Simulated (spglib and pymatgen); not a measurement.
TiP$_{2}$O$_{7}$ structure problem

Input:

```cif
data_O28P8Ti4
_chemical_formula_sum 'Ti4 P8 O28'
_space_group_name_H-M_alt 'P 1'
_space_group_IT_number 1
_cell_length_a 8.72707
_cell_length_b 5.17149
_cell_length_c 13.17328
_cell_angle_alpha 90.000
_cell_angle_beta 116.445
_cell_angle_gamma 90.000
loop_
_space_group_symop_operation_xyz
  'x, y, z'
loop_
_atom_site_label
_atom_site_type_symbol
_atom_site_fract_x
_atom_site_fract_y
_atom_site_fract_z
_atom_site_occupancy
Ti1 Ti 0.27230 0.25200 0.53560 1
Ti2 Ti 0.72770 0.74800 0.46440 1
Ti3 Ti 0.72770 0.75200 0.96440 1
Ti4 Ti 0.27230 0.24800 0.03560 1
P1 P 0.15990 0.73930 0.63870 1
P2 P 0.84010 0.26070 0.36130 1
P3 P 0.84010 0.23930 0.86130 1
P4 P 0.15990 0.76070 0.13870 1
P5 P 0.68430 0.26330 0.11520 1
P6 P 0.31570 0.73670 0.88480 1
P7 P 0.31570 0.76330 0.38480 1
P8 P 0.68430 0.23670 0.61520 1
O1 O 0.23900 0.47690 0.64200 1
O2 O 0.76100 0.52310 0.35800 1
O3 O 0.76100 0.97690 0.85800 1
O4 O 0.23900 0.02310 0.14200 1
O5 O 0.26130 0.95570 0.62000 1
O6 O 0.73870 0.04430 0.38000 1
O7 O 0.73870 0.45570 0.88000 1
O8 O 0.26130 0.54430 0.12000 1
O9 O 0.48240 0.76400 0.87640 1
O10 O 0.51760 0.23600 0.12360 1
O11 O 0.51760 0.26400 0.62360 1
O12 O 0.48240 0.73600 0.37640 1
O13 O 0.70490 0.53110 0.07740 1
O14 O 0.29510 0.46890 0.92260 1
O15 O 0.29510 0.03110 0.42260 1
O16 O 0.70490 0.96890 0.57740 1
O17 O 0.83330 0.22060 0.23980 1
O18 O 0.16670 0.77940 0.76020 1
O19 O 0.16670 0.72060 0.26020 1
O20 O 0.83330 0.27940 0.73980 1
O21 O 0.71290 0.05550 0.04570 1
O22 O 0.28710 0.94450 0.95430 1
O23 O 0.28710 0.55550 0.45430 1
O24 O 0.71290 0.44450 0.54570 1
O25 O 0.02650 0.24610 0.44360 1
O26 O 0.97350 0.75390 0.55640 1
O27 O 0.97350 0.74610 0.05640 1
O28 O 0.02650 0.25390 0.94360 1
```

Problem. Reduce this cell to its standard setting and name the space group.

Solution. Monoclinic, point group 2/m, Pearson symbol mP40; the primitive cell holds 40 atoms. Sites, in one of the equivalent choices of origin:

Space group P2₁/c (No. 14); a = 8.727 Å, b = 5.171 Å, c = 13.173 Å, α = 90.00°, β = 116.44°, γ = 90.00°

```tsv
atom	site	symmetry	x	y	z
Ti	4e	1	0.2723	0.2480	0.0356
P	4e	1	0.1599	0.7607	0.1387
P	4e	1	0.6843	0.2633	0.1152
O	4e	1	0.2390	0.0231	0.1420
O	4e	1	0.2613	0.5443	0.1200
O	4e	1	0.5176	0.2360	0.1236
O	4e	1	0.2951	0.0311	0.4226
O	4e	1	0.1667	0.7206	0.2602
O	4e	1	0.7129	0.0555	0.0457
O	4e	1	0.0265	0.2461	0.4436
```

Structure: Materials Project mp-761010, relaxed with DFT. (spglib and pymatgen; tolerance 0.01 Å.)
